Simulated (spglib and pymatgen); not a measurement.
```yaml
crystal:
  lattice:
    - [6.84250, 0.00000, 0.00000]
    - [-3.42125, 5.92578, 0.00000]
    - [0.00000, 0.00000, 3.40775]
  atoms:
    - { symbol: Hf, position: [0.40931, 0.40931, 0.50000] }
    - { symbol: Hf, position: [0.00000, 0.59069, 0.50000] }
    - { symbol: Hf, position: [0.59069, 0.00000, 0.50000] }
    - { symbol: Al, position: [0.74994, 0.74994, 0.00000] }
    - { symbol: Al, position: [0.00000, 0.25006, 0.00000] }
    - { symbol: Al, position: [0.25006, 0.00000, 0.00000] }
    - { symbol: Ni, position: [0.66667, 0.33333, 0.00000] }
    - { symbol: Ni, position: [0.33333, 0.66667, 0.00000] }
    - { symbol: Ni, position: [0.00000, 0.00000, 0.50000] }
```

Q: Write the same structure as an XYZ file.

A: 
```xyz
9
Lattice="6.8425 0.0000 0.0000 -3.4213 5.9258 0.0000 0.0000 0.0000 3.4078" Properties=species:S:1:pos:R:3 pbc="T T T"
Hf     1.4004     2.4255     1.7039
Hf    -2.0209     3.5003     1.7039
Hf     4.0418     0.0000     1.7039
Al     2.5657     4.4440     0.0000
Al    -0.8555     1.4818     0.0000
Al     1.7110     0.0000     0.0000
Ni     3.4213     1.9753     0.0000
Ni     0.0000     3.9505     0.0000
Ni     0.0000     0.0000     1.7039
```

Coordinates from mp-1078767 of the Materials Project (computed, not measured). By spglib and pymatgen, symprec 0.01 Å.
